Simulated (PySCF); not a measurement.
**Worked example: chemical shift, span and skew from a shielding tensor**

pentachlorodisilane (Cl5HSi2), SMILES Cl[Si](Cl)([SiH](Cl)Cl)Cl. Atoms are numbered in the order given.

```xyz
8

Cl     2.1581    -0.0546    -1.6836
Si     1.2784     0.7224     0.0000
Cl     2.1581    -0.0546     1.6836
Si    -0.9154     0.0072     0.0000
Cl    -0.9546    -2.0336     0.0000
Cl    -1.8724     0.7064     1.6670
Cl    -1.8724     0.7064    -1.6670
H      1.4330     2.1940     0.0000
```

Geometry optimised at ωB97X-D3(BJ)/def2-SVP. Other conformers were not sampled.

GIAO shieldings from B3LYP/pcSseg-1 in PySCF, non-relativistic, no solvent. The symmetric part of the tensor of Si4 has the principal values 286.7, 316.4, 325.0 ppm. The same nucleus in TMS has σ = 338.7 ppm at this level (PySCF, at its B3LYP-D3(BJ)/def2-TZVP geometry). Without spin–orbit terms, shifts of atoms bonded to Cl or Br come out too high.

**Question.** Work out the isotropic shielding, the ²⁹Si shift against TMS, the span and the skew.

**Answer.** 
σ(iso) = (σ11 + σ22 + σ33)/3 = 309.4 ppm. δ = σ(ref) − σ(iso) = 338.7 − (309.4) = 29.3 ppm.
Span Ω = σ33 − σ11 = 38.3 ppm. Skew κ = 3(σ(iso) − σ22)/Ω = -0.55. Tumbling in solution averages the tensor to δ; in a static solid the shielding alone would spread this spin-1/2 line over Ω.
